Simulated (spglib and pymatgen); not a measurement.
Space group Pm-3m (No. 221); a = 4.2258 Å, b = 4.2258 Å, c = 4.2258 Å, α = 90.00°, β = 90.00°, γ = 90.00°

```tsv
atom	site	symmetry	x	y	z
Eu	1a	m-3m	0.0000	0.0000	0.0000
B	1b	m-3m	0.5000	0.5000	0.5000
Rh	3c	4/mm.m	0.0000	0.5000	0.5000
```

Problem. List the spots of the zero-order Laue zone for the beam along [101].

Solution. one of each Friedel pair, out to 0.95 1/Å (kinematic intensities, thin crystal, no double diffraction; above 0.5 % of the strongest):

| hkl | g (1/Å) | d (Å) | I (%) |
|---|---|---|---|
| 1 0 -1 | 0.335 | 2.988 | 2.4 |
| 1 1 -1 | 0.410 | 2.440 | 99 |
| 1 -1 -1 | 0.410 | 2.440 | 99 |
| 020 | 0.473 | 2.113 | 100 |
| 1 2 -1 | 0.580 | 1.725 | 0.7 |
| 1 -2 -1 | 0.580 | 1.725 | 0.7 |
| 2 0 -2 | 0.669 | 1.494 | 52 |
| 1 3 -1 | 0.785 | 1.274 | 31 |
| 1 -3 -1 | 0.785 | 1.274 | 31 |
| 2 2 -2 | 0.820 | 1.220 | 33 |
| 2 -2 -2 | 0.820 | 1.220 | 33 |
| 040 | 0.947 | 1.056 | 23 |

Coordinates from mp-510377 of the Materials Project (computed, not measured). By spglib and pymatgen, symprec 0.01 Å.
